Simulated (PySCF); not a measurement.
Ligand exchange on a metal centre used in film growth or etching (Nb F-OH). Gas-phase values, no solvent. One relaxed conformer stands for each flexible species; it need not be the lowest.

The charge on the central atom (Mulliken) from two functionals at the same geometries (r2SCAN-D4/def2-SVP), both in PySCF: PBE-D3(BJ)/def2-TZVP and TPSSh-D3(BJ)/def2-TZVP. 

| species | PBE-D3(BJ)/def2-TZVP (e) | TPSSh-D3(BJ)/def2-TZVP (e) |
|---|---|---|
| 0 of 5 F replaced by OH ([Nb(F)5]) | 1.80 | 2.02 |
| 1 of 5 F replaced by OH ([Nb(F)4(OH)]) | 1.82 | 2.05 |
| 2 of 5 F replaced by OH ([Nb(F)3(OH)2]) | 1.77 | 2.01 |
| 3 of 5 F replaced by OH ([Nb(F)2(OH)3]) | 1.71 | 1.95 |
| 4 of 5 F replaced by OH ([Nb(F)(OH)4]) | 1.72 | 1.97 |
| 5 of 5 F replaced by OH | 1.67 | 1.94 |

Over these rows, drawn at random from the members with no instability flagged (it was tested for open shells, ions and some series alone), PBE minus TPSSh-D3(BJ): mean -0.24 e, from -0.26 e to -0.22 e.
